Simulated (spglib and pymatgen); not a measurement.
Space group Pnma (No. 62); a = 9.742 Å, b = 11.457 Å, c = 10.132 Å, α = β = γ = 90.00°

```tsv
atom	site	symmetry	x	y	z
Rb	4c	.m.	0.3509	0.2500	0.0842
Rb	8d	1	0.0575	0.0433	0.8052
As	4c	.m.	0.2280	0.7500	0.0242
Se	8d	1	0.1509	0.0815	0.4698
Se	4c	.m.	0.4839	0.2500	0.4143
Se	4c	.m.	0.1875	0.7500	0.2500
```

Q: Treat the ions as point charges Rb +1, As +5, Se -2: what are the Madelung potentials and the lattice sum per formula unit?

A: Ewald energy -182.74 eV per Rb3AsSe4 (-17632 kJ/mol). Potentials: Rb (4c) -9.07 V, Rb (8d) -7.66 V, As (4c) -38.26 V, Se (8d) 17.98 V, Se (4c at 0.484, 0.250, 0.414) 19.65 V, Se (4c at 0.187, 0.750, 0.250) 19.27 V (zero of potential: the cell average). This is the point-charge term alone, without repulsion, polarisation or covalency.

Structure: Materials Project mp-18305, relaxed with DFT. By spglib and pymatgen, symprec 0.01 Å.
